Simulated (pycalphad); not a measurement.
Computed with pycalphad from the COST 507 light-alloy database (1999), at 1 atm. The database dates from 1999; later assessments differ in places, in temperatures and in the compounds included. Amounts are mole fractions of atoms.

Task: Give the equilibrium state of Fe-37.76Ti (at.%) at 877 °C.

Result: 
```
T = 1150.00 K, P = 101325 Pa, N = 1 mol of atoms
G = -77220 J/mol, H = 2030 J/mol, S = 68.91 J/(mol K)  (SER reference)
chemical potentials (J/mol): Fe -81297, Ti -70501
phase             fraction      x(Fe)      x(Ti)
LAVES_C14           0.8735     0.6401     0.3599
FETI                0.1265     0.5000     0.5000
```

Task: Give the equilibrium state of Fe-37.76Ti (at.%) at 1377 °C.

Result: 
```
T = 1650.00 K, P = 101325 Pa, N = 1 mol of atoms
G = -114925 J/mol, H = 23873 J/mol, S = 84.12 J/(mol K)  (SER reference)
chemical potentials (J/mol): Fe -112981, Ti -118128
phase             fraction      x(Fe)      x(Ti)
LAVES_C14           0.7916     0.6424     0.3576
LIQUID              0.2084     0.5466     0.4534
```

Database names, with the compositions (at.%) that they take in these runs: LAVES_C14: Fe 63-66 Ti 34-37; FETI: Fe 50 Ti 50.
